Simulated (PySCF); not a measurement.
Gas-phase reaction: C4H6 (butadiene) + 2 H ⇌ 2 C2H4

Computed with PySCF (xtb for GFN2) and rigid-rotor harmonic-oscillator thermochemistry at 1 bar. Table values come from the NASA 1993 polynomials. † marks an energy on the PBE0/def2-TZVP geometry and frequencies; other levels use their own. CCSD(T) freezes the core. 6-31G* has spherical d functions here. Open shells (unrestricted): H (multiplicity 2); the rest are closed-shell singlets. GFN2 has no spin-polarisation term. B3LYP is the form with VWN-RPA correlation. CCSD(T) isn't extrapolated to the basis-set limit.

```
level               ΔH°(298 K), kJ
------------------  --------------
table                       -441.0
B3LYP/def2-TZVP†            -448.6
CCSD(T)/def2-SVP†                ?
GFN2-xTB                    -494.5
HF/6-31G*                   -345.4
PBE/def2-TZVP†                   ?
PBE0/def2-QZVP†                  ?
LDA/def2-TZVP†                   ?
ωB97X-V/def2-TZVP†          -436.4
```

Question: What belongs in the gaps?

Answer: 
- CCSD(T)/def2-SVP†, ΔH°(298 K), kJ: -418.8
- PBE/def2-TZVP†, ΔH°(298 K), kJ: -414.2
- PBE0/def2-QZVP†, ΔH°(298 K), kJ: -420.1
- LDA/def2-TZVP†, ΔH°(298 K), kJ: -436.4
